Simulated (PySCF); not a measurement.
Al(AsH2)(F)(OMe) (CH5AlAsFO), SMILES C[O][Al]([F])[AsH2].

Geometry: B3LYP-D3(BJ)/def2-SVP. The structure was generated by enumeration; whether it is a known compound was not checked. The values are those of a single conformer.

The numbers are results of TDA-B3LYP/def2-SVPD in PySCF 2.14.0, not measurements.

Vertical excitations. Gas-phase values at a fixed geometry.

| state | energy (eV) | λ (nm) | f | main pairs |
|---|---|---|---|---|
| S1 | 5.67 | 219 | 0.116 | HOMO→LUMO 76 %, HOMO→LUMO+1 22 % |
| S2 | 6.07 | 204 | 0.021 | HOMO−1→LUMO 66 %, HOMO→LUMO+1 26 % |
| S3 | 6.26 | 198 | 0.008 | HOMO→LUMO+2 59 %, HOMO−2→LUMO 36 % |
| S4 | 6.27 | 198 | 0.009 | HOMO−2→LUMO 53 %, HOMO→LUMO+2 35 % |
| S5 | 6.40 | 194 | 0.198 | HOMO→LUMO+1 40 %, HOMO−1→LUMO 27 %, HOMO→LUMO 13 % |
| S6 | 6.60 | 188 | 0.017 | HOMO−2→LUMO+1 90 % |
| S7 | 6.85 | 181 | 0.040 | HOMO−1→LUMO+1 76 % |
| S8 | 6.94 | 179 | 0.017 | HOMO→LUMO+3 50 %, HOMO−3→LUMO 40 % |
| S9 | 7.02 | 177 | 0.137 | HOMO−3→LUMO 39 %, HOMO→LUMO+3 27 %, HOMO−3→LUMO+1 18 %, HOMO−1→LUMO+1 7 % |
| S10 | 7.28 | 170 | 0.012 | HOMO−1→LUMO+2 93 % |
| T1 | 4.91 | 252 | 0 | HOMO→LUMO 72 %, HOMO→LUMO+1 22 % |
| T2 | 5.38 | 230 | 0 | HOMO→LUMO+1 73 %, HOMO→LUMO 22 % |
| T3 | 5.63 | 220 | 0 | HOMO→LUMO+2 94 % |
| T4 | 5.89 | 211 | 0 | HOMO−1→LUMO 87 % |
Triplets are in the Tamm–Dancoff approximation.
